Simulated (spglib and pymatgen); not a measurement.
Simulated powder pattern, Cu Kα1, λ = 1.54056 Å (kinematic, ideal powder, no thermal factors, no anomalous dispersion; the 14 strongest lines at most, above 1 %, up to 2θ = 90°):

```json
[
 {"2θ (°)": "19.69", "I/Imax (%)": "23"},
 {"2θ (°)": "31.14", "I/Imax (%)": "68"},
 {"2θ (°)": "33.69", "I/Imax (%)": "41"},
 {"2θ (°)": "34.97", "I/Imax (%)": "100"},
 {"2θ (°)": "39.10", "I/Imax (%)": "93"},
 {"2θ (°)": "39.14", "I/Imax (%)": "48"},
 {"2θ (°)": "40.05", "I/Imax (%)": "21"},
 {"2θ (°)": "52.31", "I/Imax (%)": "23"},
 {"2θ (°)": "52.57", "I/Imax (%)": "23"},
 {"2θ (°)": "57.24", "I/Imax (%)": "15"},
 {"2θ (°)": "67.23", "I/Imax (%)": "22"},
 {"2θ (°)": "68.24", "I/Imax (%)": "15"},
 {"2θ (°)": "70.90", "I/Imax (%)": "17"},
 {"2θ (°)": "75.56", "I/Imax (%)": "15"}
]
```

To which candidate does the pattern belong?
A. GePt, Pnma (No. 62), a = 5.7560 Å, b = 3.7300 Å, c = 6.1116 Å, α = β = γ = 90.00°
B. NdPt, Pnma (No. 62), a = 7.3435 Å, b = 4.5995 Å, c = 5.7039 Å, α = β = γ = 90.00°
C. Ge2Pt, Pnnm (No. 58), a = 5.7411 Å, b = 6.2216 Å, c = 2.9888 Å, α = β = γ = 90.00°
D. NdPt5, P6/mmm (No. 191), a = b = 5.3873 Å, c = 4.4050 Å, α = β = 90.00°, γ = 120.00°

B, NdPt, Pnma (No. 62), a = 7.3435 Å, b = 4.5995 Å, c = 5.7039 Å, α = β = γ = 90.00°

Other candidates: GePt, DFT-relaxed, Materials Project mp-542640; NdPt5, DFT-relaxed, Materials Project mp-2359; Ge2Pt, DFT-relaxed, Materials Project mp-1543.

The structure is the DFT-relaxed one (GGA, GGA+U or r2SCAN) of Materials Project entry mp-1080485. Worked out with spglib and pymatgen to 0.01 Å.
